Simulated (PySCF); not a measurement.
Gas-phase reaction: 3 SnF2 + O3 → 3 SnO + 3 F2

Computed with PySCF and rigid-rotor harmonic-oscillator thermochemistry at 1 bar. † marks an energy on the PBE0/def2-TZVP geometry and frequencies; other levels use their own. MP2 and CCSD(T) freeze the core. All species are closed-shell singlets. Sn: scalar-relativistic def2 core potential, no spin-orbit coupling. MP2 isn't extrapolated to the basis-set limit. CCSD(T) isn't extrapolated to the basis-set limit. Strong static correlation: O3. Warning, large T1 diagnostic: O3, SnO (CCSD(T)/def2-TZVPP†).

| level | ΔH°(298 K), kJ |
|---|---|
| CCSD(T)/def2-TZVPP† | 1440 |
| MP2/def2-SVP† | (withheld) |
| PBE/def2-TZVP† | 1475 |
| PBE0/def2-SVP† | (withheld) |
| PBE0/def2-TZVP | (withheld) |
| ωB97M-V/def2-TZVP† | 1534 |
| ωB97X-V/def2-TZVP† | 1550 |

Problem. What belongs in the gaps?

Solution. 
- MP2/def2-SVP†, ΔH°(298 K), kJ: 1450
- PBE0/def2-SVP†, ΔH°(298 K), kJ: 1509
- PBE0/def2-TZVP, ΔH°(298 K), kJ: 1532
